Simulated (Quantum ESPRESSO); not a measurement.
Cs2RbSbI6, space group Fm-3m (No. 225):

```yaml
crystal:
  lattice:
    - [0.00000, 6.52455, 6.52455]
    - [6.52455, 0.00000, 6.52455]
    - [6.52455, 6.52455, 0.00000]
  atoms:
    - { symbol: Cs, position: [0.75000, 0.75000, 0.75000] }
    - { symbol: Cs, position: [0.25000, 0.25000, 0.25000] }
    - { symbol: Rb, position: [0.50000, 0.50000, 0.50000] }
    - { symbol: Sb, position: [0.00000, 0.00000, 0.00000] }
    - { symbol: I, position: [0.76772, 0.23228, 0.23228] }
    - { symbol: I, position: [0.23228, 0.76772, 0.76772] }
    - { symbol: I, position: [0.23228, 0.76772, 0.23228] }
    - { symbol: I, position: [0.76772, 0.23228, 0.76772] }
    - { symbol: I, position: [0.23228, 0.23228, 0.76772] }
    - { symbol: I, position: [0.76772, 0.76772, 0.23228] }
```
The cell comes from the Materials Project (a computed structure). It is Cs2RbSbI6 in Fm-3m; whether this form has been observed was not checked. Stability against distortions was not tested.

```
site  Wyckoff letter  site symmetry
----  --------------  -------------
Cs                 c           -43m
Rb                 b           m-3m
Sb                 a           m-3m
I                  e            4mm
```

Cores are frozen. I had no test against all-electron runs. Spin–orbit coupling is left out, a limit on I.

Where does symmetry force the field gradient to vanish or to be axial, and what does PBE PAW (JTH datasets; density from pw.x of a modified build of Quantum ESPRESSO, gradients reconstructed from it by a script) give?


| site | by symmetry | Vzz (a.u.) | η_Q |
|---|---|---|---|
| Cs | vanishes (cubic site) | 0 | – |
| Rb | vanishes (cubic site) | 0 | – |
| Sb | vanishes (cubic site) | 0 | – |
| I | axial, η = 0 (an axis of order 3 or more) | 3.911 | 0.00 |
